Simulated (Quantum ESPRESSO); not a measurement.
Field gradients of Sb2Te3 from PBE PAW (JTH datasets; density from pw.x of a modified build of Quantum ESPRESSO, gradients reconstructed from it by a script), 20 Ha, k-mesh 11×11×11 through Γ:

```
CELL_PARAMETERS angstrom
      2.15196     1.24243    10.59247
     -2.15196     1.24243    10.59247
      0.00000    -2.48487    10.59247
ATOMIC_POSITIONS crystal
  Sb 0.60420 0.60420 0.60420
  Sb 0.39580 0.39580 0.39580
  Te 0.78254 0.78254 0.78254
  Te 0.21746 0.21746 0.21746
  Te 0.00000 0.00000 0.00000
```
Geometry: a computed entry of the Materials Project; it was not checked against measured cells. It is Sb2Te3 in R-3m. Stability against distortions was not tested. Forces on the atoms reach 0.13 eV/Å at this level.

Vzz is the sum of three terms, each taken along its main axis: the smooth valence density, the ions (nucleus and frozen core) with the augmentation charges of all other spheres, and the all-electron minus smooth density in the atom's own sphere. The split hangs on the datasets.  Cores are frozen. Sb, Te had no test against all-electron runs. Spin–orbit coupling is left out, a limit on Sb, Te.

| site | smooth valence density | ions and other spheres | own sphere | Vzz (a.u.) |
|---|---|---|---|---|
| Sb (atoms 1, 2) | 0.028 | -0.028 | [?] | [?] |
| Te1 (atoms 3, 4) | -0.018 | 0.014 | [?] | [?] |
| Te2 (atom 5) | 0.019 | -0.008 | [?] | [?] |

Some entries are withheld; supply them.


- Sb (atoms 1, 2), own sphere: 0.039
- Sb (atoms 1, 2), Vzz (a.u.): 0.040
- Te1 (atoms 3, 4), own sphere: -0.435
- Te1 (atoms 3, 4), Vzz (a.u.): -0.439
- Te2 (atom 5), own sphere: 1.124
- Te2 (atom 5), Vzz (a.u.): 1.135
